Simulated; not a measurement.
A geometry optimisation was started from the structure below. C3Si3, start arrangement: zigzag chain, atoms in the order Si-C-Si-C-Si-C.

```xyz
6

Si    -0.4605     0.0000    -4.0060
C      0.4605     0.0000    -2.4036
Si    -0.4605     0.0000    -0.8012
C      0.4605     0.0000     0.8012
Si    -0.4605     0.0000     2.4036
C      0.4605     0.0000     4.0060
```
Charge 0, spin multiplicity 1.

Task: Describe the outcome of relaxing it with PBE-D3(BJ)/def2-TZVP, restricted.

Result: After 18 energy evaluations the energy has fallen by 23.6 kcal/mol and the network of the start is kept, and the end is a bent chain Si–C–Si–C–Si–C. The end point (Cs): first-order saddle, 62i cm⁻¹. The lowest imaginary mode moves mainly C6, Si5, C4. The symmetry of the start probably held the run here.
Followed downhill from there, the structure relaxes by a further 0.61 kcal/mol and now the bonds are those of the previous point: a bent chain Si–C–Si–C–Si–C (now against before: sorted bond angles differing by up to 27°). The end point (C1): minimum.

Final geometry:
```xyz
6

Si    -0.6669    -0.0362    -3.9957
C     -0.0591    -0.0672    -2.4130
Si     0.0618     0.0500    -0.7283
C      0.7236    -0.1428     0.8442
Si     0.3242     0.4086     2.4364
C     -0.3836    -0.3838     3.8565
```

Another start of this set ends 140.0 kcal/mol lower at this level (three-dimensional, 11 bonds (1 C with 4 neighbours, 2 C with 5 neighbours, 1 Si with 2 neighbours, 2 Si with 3 neighbours); Cs). The multiplicity was held at 1; other spin states were not compared, and one may lie lower. Bonds are judged by distance (1.2 times the sum of covalent radii, 1.32 for bridging hydrogen, 1.5 where pieces are held stiffly; atoms across a flat four-ring of two O, N, S or halogen bridges, and doubly bridged s-block atoms, are not joined).
